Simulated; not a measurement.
DFT, PBE, plane waves, the program's default PAW files: Al(100) slab of 8 layers, 1x1, O adatom, atoms displaced (Al8O), unrelaxed, 9 atoms. Basis and mesh were picked for this test and aren't claimed converged.

```yaml
cell: 2.86, 2.86, 35.77 Å; 90, 90, 90°
distance_to_the_nearest_atom: 2.02 to 2.83 Å
task: single point
k mesh: 8×8×1
hamiltonian.xc: pbe
kind_of_files: paw
scf.occupations.method: fermi_dirac
scf.occupations.width: 0.1 eV
scf.initial_density.chi_scale: 0.1
output.forces: true
binding of workers (--pin): off
k-point pools (--kpoint-pools): 1
memory maximum (--max-ram): 8GiB
accuracy: medium (default)
basis.precision: auto (default)
basis.xc_grid: 2 (default)
scf.eigensolver.kind: auto (default)
scf.convergence.dr2_threshold: 1e-07 (default)
scf.lower_state_search: light (default)
k-points after symmetry: 34
bands_at_the_start: 24
electrons: 30
plane waves at Γ: 5739
cutoff (eV): 420
FFT grid: 20×20×240
symmetry_operations: 1
```

Settings of this run: scf.mixing.algorithm = auto, scf.mixing.preconditioner = kerker; 4 threads.

| iteration | dr2 (eV) | Hψ |
|---|---|---|
| 1 | 1.35e4 | 19279 |
| 2 | 9.79e3 | 4990 |
| 3 | 1.15e3 | 30899 |
| 4 | 3.56e2 | 8475 |
| 5 | 4.05e3 | 8766 |
| 6 | 1.89e3 | 6359 |
| 7 | 1.30e3 | 5506 |
| 8 | 2.40e3 | 3904 |
| 9 | 2.67e3 | 3043 |
| 10 | 2.30e3 | 5480 |
| 11 | 4.99e2 | 8733 |
| 12 | 2.83e2 | 5344 |
| 13 | 8.62e2 | 5033 |
| 14 | 5.62e1 | 5333 |
| … | … | … |
| 35 | 1.86e0 | 874 |
| 36 | 2.59e-1 | 819 |
| 37 | 1.88e-1 | 1023 |
| 38 | 1.56e0 | 845 |
| 39 | 1.09e-1 | 904 |
| 40 | 3.09e-1 | 1145 |
| 41 | 1.53e-1 | 853 |
| 42 | 1.73e-1 | 839 |
| … | … | … |
| 61 | 3.51e-6 | 803 |
| 62 | 1.68e-5 | 939 |
| 63 | 1.55e-5 | 1044 |
| 64 | 3.67e-6 | 806 |
| 65 | 3.18e-7 | 862 |
| 66 | 2.70e-6 | 1097 |
| 67 | 4.14e-7 | 836 |
| 68 | 5.33e-8 | 3207 |

It converged after 68 SCF iterations (all cycles of the run, searches included).

Question: Which change of one setting makes this cycle converge in far fewer steps?

Answer: This is not unique; one that fits is scf.mixing.preconditioner = auto (default) (30 SCF iterations (all cycles of the run, searches included)) or scf.mixing.preconditioner = ldos (30 SCF iterations (all cycles of the run, searches included)), all else kept. The other changes of this size gave: scf.mixing.algorithm = broyden (38); scf.mixing.preconditioner = none (44); scf.mixing.preconditioner = kerker_dos (52); scf.mixing.preconditioner = local_kerker (53). The first change moves the result by: energy under 0.001 meV/atom, forces (largest component) 0.39 meV/Å. Counts are of single runs.

Keys are those of the program.
